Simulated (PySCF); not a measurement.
C3H12BN, charge +1, doublet, at a GFN2-xTB geometry (a state made from the parent by changing its charge; the spin is typed, not shown lowest); HF/STO-3G run with PySCF.

PySCF was given this input:
```python
from pyscf import gto, scf

mol = gto.Mole()
mol.atom = '''
    B     0.70004647    0.99439565    1.02337154
    H     1.86700415    1.18348846    0.76635640
    H     0.55226165    2.15138422    0.70188544
    H     0.46951463    0.71989520    2.13914012
    C     0.31466106    0.35519733   -1.38744051
    N     0.01122921    0.01634462    0.01487759
    C    -1.45051649    0.07208607    0.20929031
    C     0.47675566   -1.35856880    0.27968277
    H    -0.17683315   -0.34411200   -2.06437442
    H     1.38710755    0.30839832   -1.56725986
    H    -0.03416762    1.35937788   -1.62110487
    H    -1.70734277   -0.20763440    1.22876346
    H    -1.95014737   -0.61320470   -0.47662127
    H    -1.81962191    1.07901953    0.02296946
    H    -0.00103253   -2.05884750   -0.40669724
    H     1.55517643   -1.42572537    0.14773087
    H     0.23384289   -1.65071778    1.29901574
'''
mol.basis = 'sto-3g'
mol.charge = 1
mol.spin = 1
mol.verbose = 4
mol.symmetry = True
mol.build()

mf = scf.UHF(mol)
mf.kernel()
mf.analyze()
```

Q: What does PySCF print? Leave out banner, timings and long lists.

A: 
```
PySCF version 2.14.0

[INPUT] verbose = 4
[INPUT] num. atoms = 17
[INPUT] num. electrons = 41
[INPUT] charge = 1
[INPUT] spin (= nelec alpha-beta = 2S) = 1
[INPUT] symmetry True subgroup None
[INPUT] Mole.unit = angstrom
[INPUT] Symbol           X                Y                Z      unit          X                Y                Z       unit  Magmom
[INPUT]  1 B      0.700046470000   0.994395650000   1.023371540000 AA    1.322896102769   1.879135437959   1.933891934274 Bohr   0.0
[INPUT]  2 H      1.867004150000   1.183488460000   0.766356400000 AA    3.528126516926   2.236469060983   1.448203709808 Bohr   0.0
[INPUT]  3 H      0.552261650000   2.151384220000   0.701885440000 AA    1.043623267600   4.065526964511   1.326371252420 Bohr   0.0
[INPUT]  4 H      0.469514630000   0.719895200000   2.139140120000 AA    0.887254062176   1.360404766389   4.042388968869 Bohr   0.0
[INPUT]  5 C      0.314661060000   0.355197330000  -1.387440510000 AA    0.594623225465   0.671225673877  -2.621882578027 Bohr   0.0
[INPUT]  6 N      0.011229210000   0.016344620000   0.014877590000 AA    0.021220131495   0.030886855410   0.028114570494 Bohr   0.0
[INPUT]  7 C     -1.450516490000   0.072086070000   0.209290310000 AA   -2.741078905265   0.136222929696   0.395501366425 Bohr   0.0
[INPUT]  8 C      0.476755660000  -1.358568800000   0.279682770000 AA    0.900937625736  -2.567322953379   0.528523837060 Bohr   0.0
[INPUT]  9 H     -0.176833150000  -0.344112000000  -2.064374420000 AA   -0.334166223244  -0.650277436176  -3.901102272358 Bohr   0.0
[INPUT] 10 H      1.387107550000   0.308398320000  -1.567259860000 AA    2.621253374816   0.582788362076  -2.961691901424 Bohr   0.0
[INPUT] 11 H     -0.034167620000   1.359377880000  -1.621104870000 AA   -0.064567444128   2.568851892992  -3.063444223499 Bohr   0.0
[INPUT] 12 H     -1.707342770000  -0.207634400000   1.228763460000 AA   -3.226410236056  -0.392372150038   2.322026411273 Bohr   0.0
[INPUT] 13 H     -1.950147370000  -0.613204700000  -0.476621270000 AA   -3.685244431841  -1.158788941296  -0.900683665442 Bohr   0.0
[INPUT] 14 H     -1.819621910000   1.079019530000   0.022969460000 AA   -3.438587060158   2.039051394757   0.043405988629 Bohr   0.0
[INPUT] 15 H     -0.001032530000  -2.058847500000  -0.406697240000 AA   -0.001951198915  -3.890657907245  -0.768546399217 Bohr   0.0
[INPUT] 16 H      1.555176430000  -1.425725370000   0.147730870000 AA    2.938857528079  -2.694230478144   0.279170884444 Bohr   0.0
[INPUT] 17 H      0.233842890000  -1.650717780000   1.299015740000 AA    0.441899018277  -3.119404513150   2.454783980099 Bohr   0.0

nuclear repulsion = 203.324796202613
point group symmetry = C1
symmetry origin: [0. 0. 0.]
symmetry axis x: [1. 0. 0.]
symmetry axis y: [0. 1. 0.]
symmetry axis z: [0. 0. 1.]
num. orbitals of irrep A = 37
number of shells = 27
number of NR pGTOs = 111
number of NR cGTOs = 37
basis = sto-3g
ecp = {}

******** <class 'pyscf.scf.uhf.UHF'> ********
method = UHF
initial guess = minao
damping factor = 0
level_shift factor = 0
DIIS = <class 'pyscf.scf.diis.CDIIS'>
diis_start_cycle = 1
diis_space = 8
diis_damp = 0
SCF conv_tol = 1e-09
SCF conv_tol_grad = None
SCF max_cycles = 50
direct_scf = True
direct_scf_tol = 1e-13
number electrons alpha = 21  beta = 20
Set gradient conv threshold to 3.16228e-05
init E= -198.128438061943

cycle= 1 E= -196.992649088686  delta_E= 1.14  |g|= 0.272  |ddm|= 3.16
cycle= 2 E= -197.050198352493  delta_E= -0.0575  |g|= 0.0857  |ddm|= 0.457
cycle= 3 E= -197.05547206845  delta_E= -0.00527  |g|= 0.0262  |ddm|= 0.13
cycle= 4 E= -197.056218495052  delta_E= -0.000746  |g|= 0.00677  |ddm|= 0.0501
cycle= 5 E= -197.056274243418  delta_E= -5.57e-05  |g|= 0.00285  |ddm|= 0.0126
cycle= 6 E= -197.056287527065  delta_E= -1.33e-05  |g|= 0.000486  |ddm|= 0.0088
cycle= 7 E= -197.056287960585  delta_E= -4.34e-07  |g|= 0.000149  |ddm|= 0.00145
cycle= 8 E= -197.056288018511  delta_E= -5.79e-08  |g|= 6.99e-05  |ddm|= 0.000424
cycle= 9 E= -197.056288036879  delta_E= -1.84e-08  |g|= 2.9e-05  |ddm|= 0.000289
cycle= 10 E= -197.056288040724  delta_E= -3.84e-09  |g|= 1.28e-05  |ddm|= 0.000147
cycle= 11 E= -197.05628804161  delta_E= -8.86e-10  |g|= 8.13e-06  |ddm|= 5.67e-05
Extra cycle  E= -197.056288041815  delta_E= -2.05e-10  |g|= 6.72e-06  |ddm|= 1.63e-05
converged SCF energy = -197.056288041815  <S^2> = 0.75947071  2S+1 = 2.0094484
**** SCF Summaries ****
Total Energy =                        -197.056288041814696
Nuclear Repulsion Energy =             203.324796202613243
One-electron Energy =                 -658.725192019358019
Two-electron Energy =                  258.344107774930080
Two-electron Coulomb Energy =          288.400398607636362
DFT Exchange-Correlation Energy =      -30.056290832706281
**** MO energy ****
                             alpha | beta                alpha | beta
MO #1   energy= -15.7242698880682  | -15.7249089375311  occ= 1 | 1
MO #2   energy= -11.3086955724254  | -11.3086286272109  occ= 1 | 1
MO #3   energy= -11.3081163018523  | -11.3078161429719  occ= 1 | 1
MO #4   energy= -11.3078781992055  | -11.3075849932688  occ= 1 | 1
MO #5   energy= -7.66627762756     | -7.66292795614738  occ= 1 | 1
MO #6   energy= -1.49531167121533  | -1.49452921004318  occ= 1 | 1
MO #7   energy= -1.1593606589962   | -1.1587174627281   occ= 1 | 1
MO #8   energy= -1.15915748736043  | -1.15693132366147  occ= 1 | 1
MO #9   energy= -1.06627566982483  | -1.0517228393525   occ= 1 | 1
MO #10  energy= -0.981374243231948 | -0.93477629263211  occ= 1 | 1
MO #11  energy= -0.864732024676158 | -0.850789918428785 occ= 1 | 1
MO #12  energy= -0.852299037940144 | -0.844916943598014 occ= 1 | 1
MO #13  energy= -0.846767567542825 | -0.801405662109933 occ= 1 | 1
MO #14  energy= -0.758735117684345 | -0.75629420750356  occ= 1 | 1
MO #15  energy= -0.758045674220327 | -0.750974063576253 occ= 1 | 1
MO #16  energy= -0.716669167465264 | -0.716291774188476 occ= 1 | 1
MO #17  energy= -0.707470486380937 | -0.706667439444189 occ= 1 | 1
MO #18  energy= -0.705356931889712 | -0.705268068329963 occ= 1 | 1
MO #19  energy= -0.699700742558251 | -0.675373599086772 occ= 1 | 1
MO #20  energy= -0.697039184377863 | -0.663784043134666 occ= 1 | 1
MO #21  energy= -0.673130137402566 | -0.20694880497558  occ= 1 | 0
MO #22  energy= 0.281432732795495  | 0.313198238790331  occ= 0 | 0
MO #23  energy= 0.308740673218503  | 0.334586568679706  occ= 0 | 0
MO #24  energy= 0.336455539880602  | 0.339316124955248  occ= 0 | 0
MO #25  energy= 0.346340015407115  | 0.352160693657365  occ= 0 | 0
MO #26  energy= 0.371092847408221  | 0.425247994280575  occ= 0 | 0
MO #27  energy= 0.454662039634283  | 0.458413923221827  occ= 0 | 0
MO #28  energy= 0.481368322102578  | 0.491998602359729  occ= 0 | 0
MO #29  energy= 0.488803848409145  | 0.495491409251027  occ= 0 | 0

To work with the spin densities directly, `use mulliken_meta_spin()` only printing them here.

 ** Mulliken spin pop alpha/beta on meta-lowdin orthogonal AOs **
 ** Mulliken Spin Density (per AO)  **
spin_pop of  0 B 1s       -0.00003
spin_pop of  0 B 2s       -0.01639
spin_pop of  0 B 2px       0.24534
spin_pop of  0 B 2py       0.10891
spin_pop of  0 B 2pz       0.00502
spin_pop of  1 H 1s        0.34138
spin_pop of  2 H 1s        0.33091
spin_pop of  3 H 1s       -0.01832
spin_pop of  4 C 1s       -0.00000
spin_pop of  4 C 2s        0.00014
spin_pop of  4 C 2px       0.00105
spin_pop of  4 C 2py       0.00080
spin_pop of  4 C 2pz       0.00049
spin_pop of  5 N 1s        0.00000
spin_pop of  5 N 2s       -0.00303
spin_pop of  5 N 2px      -0.00209
spin_pop of  5 N 2py      -0.00448
spin_pop of  5 N 2pz      -0.00477
spin_pop of  6 C 1s        0.00000
spin_pop of  6 C 2s        0.00157
spin_pop of  6 C 2px       0.00480
spin_pop of  6 C 2py       0.00108
spin_pop of  6 C 2pz       0.00011
spin_pop of  7 C 1s        0.00000
spin_pop of  7 C 2s        0.00152
spin_pop of  7 C 2px       0.00034
spin_pop of  7 C 2py       0.00562
spin_pop of  7 C 2pz       0.00007
spin_pop of  8 H 1s       -0.00062
spin_pop of  9 H 1s       -0.00039
spin_pop of  10 H 1s       -0.00039
spin_pop of  11 H 1s       -0.00043
spin_pop of  12 H 1s        0.00179
spin_pop of  13 H 1s       -0.00069
spin_pop of  14 H 1s        0.00183
spin_pop of  15 H 1s       -0.00069
spin_pop of  16 H 1s       -0.00042
 ** Mulliken Spin Density (per atom)  **
spin density of  0 B =      0.34284
spin density of  1 H =      0.34138
spin density of  2 H =      0.33091
spin density of  3 H =     -0.01832
spin density of  4 C =      0.00249
spin density of  5 N =     -0.01437
spin density of  6 C =      0.00755
spin density of  7 C =      0.00754
spin density of  8 H =     -0.00062
spin density of  9 H =     -0.00039
spin density of  10 H =     -0.00039
spin density of  11 H =     -0.00043
spin density of  12 H =      0.00179
spin density of  13 H =     -0.00069
spin density of  14 H =      0.00183
spin density of  15 H =     -0.00069
spin density of  16 H =     -0.00042
 ** Mulliken pop alpha/beta on meta-lowdin orthogonal AOs **
 ** Mulliken pop       alpha | beta **
pop of  0 B 1s        0.99970 | 0.99973
pop of  0 B 2s        0.43079 | 0.44718
pop of  0 B 2px       0.39997 | 0.15463
pop of  0 B 2py       0.37724 | 0.26833
pop of  0 B 2pz       0.43653 | 0.43151
pop of  1 H 1s        0.59470 | 0.25332
pop of  2 H 1s        0.59221 | 0.26131
pop of  3 H 1s        0.49709 | 0.51541
pop of  4 C 1s        0.99990 | 0.99990
pop of  4 C 2s        0.51359 | 0.51345
pop of  4 C 2px       0.54292 | 0.54187
pop of  4 C 2py       0.54222 | 0.54142
pop of  4 C 2pz       0.41442 | 0.41393
pop of  5 N 1s        0.99993 | 0.99993
pop of  5 N 2s        0.64280 | 0.64583
pop of  5 N 2px       0.60588 | 0.60797
pop of  5 N 2py       0.61923 | 0.62371
pop of  5 N 2pz       0.61214 | 0.61691
pop of  6 C 1s        0.99990 | 0.99990
pop of  6 C 2s        0.51414 | 0.51257
pop of  6 C 2px       0.40034 | 0.39554
pop of  6 C 2py       0.54920 | 0.54812
pop of  6 C 2pz       0.54971 | 0.54960
pop of  7 C 1s        0.99990 | 0.99990
pop of  7 C 2s        0.51411 | 0.51260
pop of  7 C 2px       0.53398 | 0.53365
pop of  7 C 2py       0.41776 | 0.41214
pop of  7 C 2pz       0.54754 | 0.54748
pop of  8 H 1s        0.46070 | 0.46132
pop of  9 H 1s        0.46284 | 0.46323
pop of  10 H 1s        0.46276 | 0.46315
pop of  11 H 1s        0.45891 | 0.45934
pop of  12 H 1s        0.46147 | 0.45969
pop of  13 H 1s        0.46245 | 0.46314
pop of  14 H 1s        0.46157 | 0.45974
pop of  15 H 1s        0.46254 | 0.46323
pop of  16 H 1s        0.45891 | 0.45934
In total            21.00000 | 20.00000
 ** Mulliken atomic charges   ( Nelec_alpha | Nelec_beta ) **
charge of  0B =      0.05440  (     2.64422      2.30138 )
charge of  1H =      0.15197  (     0.59470      0.25332 )
charge of  2H =      0.14648  (     0.59221      0.26131 )
charge of  3H =     -0.01250  (     0.49709      0.51541 )
charge of  4C =     -0.02363  (     3.01306      3.01057 )
charge of  5N =      0.02569  (     3.47997      3.49434 )
charge of  6C =     -0.01901  (     3.01328      3.00573 )
charge of  7C =     -0.01906  (     3.01330      3.00576 )
charge of  8H =      0.07798  (     0.46070      0.46132 )
charge of  9H =      0.07393  (     0.46284      0.46323 )
charge of  10H =      0.07410  (     0.46276      0.46315 )
charge of  11H =      0.08174  (     0.45891      0.45934 )
charge of  12H =      0.07884  (     0.46147      0.45969 )
charge of  13H =      0.07441  (     0.46245      0.46314 )
charge of  14H =      0.07869  (     0.46157      0.45974 )
charge of  15H =      0.07424  (     0.46254      0.46323 )
charge of  16H =      0.08175  (     0.45891      0.45934 )

WARN: System has nonzero charge 1; the dipole moment is origin-dependent.
Location of origin: [0. 0. 0.]

Dipole moment(X, Y, Z, Debye):  0.83507,  1.09815, -0.14558
```
